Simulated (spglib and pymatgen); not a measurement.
# Ce₂CoSi₃ in P6/mmm

```cif
data_Ce4Co2Si6
_chemical_formula_sum 'Ce4 Co2 Si6'
_space_group_name_H-M_alt 'P6/mmm'
_space_group_IT_number 191
_space_group_name_Hall '-P 6 2'
_cell_length_a 8.03037
_cell_length_b 8.03037
_cell_length_c 4.22044
_cell_angle_alpha 90.000
_cell_angle_beta 90.000
_cell_angle_gamma 120.000
loop_
_atom_site_label
_atom_site_type_symbol
_atom_site_symmetry_multiplicity
_atom_site_Wyckoff_symbol
_atom_site_fract_x
_atom_site_fract_y
_atom_site_fract_z
_atom_site_occupancy
Ce1 Ce 3 f 0.00000 0.50000 0.00000 1
Ce2 Ce 1 a 0.00000 0.00000 0.00000 1
Co1 Co 2 d 0.33333 0.66667 0.50000 1
Si1 Si 6 m 0.17084 0.34168 0.50000 1
```

How many optical modes are there at Γ, of which symmetry, and which show in IR and Raman spectra?

Point group 6/mmm, 12 atoms in the primitive cell, 36 modes. Γ = A1g + A2g + 2B1g + E1g + 3E2g + 4A2u + 2B1u + 2B2u + 6E1u + 2E2u. Acoustic: A2u + E1u. IR active: 3A2u + 5E1u. Raman active: A1g + E1g + 3E2g. Silent: A2g + 2B1g + 2B1u + 2B2u + 2E2u. (Labels as in phonopy's character tables, standard setting.)

The structure is the DFT-relaxed one (GGA, GGA+U or r2SCAN) of Materials Project entry mp-20355. Analysis: spglib and pymatgen, 0.01 Å.
